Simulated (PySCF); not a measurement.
Gas-phase reaction: 4 SiH2F + 2 SiHCl3 → Si2H6 + 4 SiHF + 3 Cl2

Energies from PySCF, thermal terms from the rigid-rotor harmonic-oscillator model, ideal gas at 1 bar. † marks an energy on the PBE0/def2-TZVP geometry and frequencies. MP2 and CCSD(T) freeze the core. Open shells (unrestricted): SiH2F (multiplicity 2); the rest are closed-shell singlets. B3LYP is the form with VWN-RPA correlation. SiH2F, SiHF: computed as isolated molecules; such fragments, hydroxides, amides, oligomers or adducts are transient or little studied in the gas. MP2 isn't extrapolated to the basis-set limit. CCSD(T) isn't extrapolated to the basis-set limit.

MP2/def2-TZVPP† gives ΔH°(298 K) = 1289 kJ.

Q: What do PBE0/def2-QZVP†, B3LYP/def2-TZVP†, CCSD(T)/def2-TZVPP† give?

A: PBE0/def2-QZVP†: 1204 kJ; B3LYP/def2-TZVP†: 1113 kJ; CCSD(T)/def2-TZVPP†: 1159 kJ. For scale, ΔH°(298 K) is 1289 kJ at this level, 1127 kJ at ωB97M-V/def2-TZVP†, and runs from 1034 to 1358 kJ over the 19 levels computed.
